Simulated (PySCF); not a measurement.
Gas-phase reaction: SiBr₂ + HBr → SiHBr₃

Energies from PySCF (xtb for GFN2), thermal terms from the rigid-rotor harmonic-oscillator model, ideal gas at 1 bar. The comparison is the NASA 1993 polynomial table, which mixes measured and estimated data. † marks an energy on the PBE0/def2-TZVP geometry and frequencies; other levels use their own. MP2 and CCSD(T) freeze the core. 6-31G* has spherical d functions here. All species are closed-shell singlets. B3LYP is the form with VWN-RPA correlation. Br: all electrons, no relativistic terms. MP2 isn't extrapolated to the basis-set limit. CCSD(T) isn't extrapolated to the basis-set limit. The table's entry may be an old estimate for SiBr₂, SiHBr₃ (not checked at source).

```
level               ΔH°(298 K), kJ
------------------  --------------
table                       -214.2
B3LYP/6-31G*            (withheld)
CCSD(T)/def2-SVP†           -194.2
GFN2-xTB                (withheld)
HF/6-31G*                   -213.1
HF/def2-TZVP†               -217.6
MP2/def2-TZVPP†             -237.3
PBE/def2-TZVP†              -197.5
PBE0/def2-QZVP†         (withheld)
PBE0/def2-TZVP          (withheld)
ωB97X-V/def2-TZVP†          -234.5
```

What belongs in the gaps?


- B3LYP/6-31G*, ΔH°(298 K), kJ: -188.6
- GFN2-xTB, ΔH°(298 K), kJ: -215.4
- PBE0/def2-QZVP†, ΔH°(298 K), kJ: -216.8
- PBE0/def2-TZVP, ΔH°(298 K), kJ: -218.4
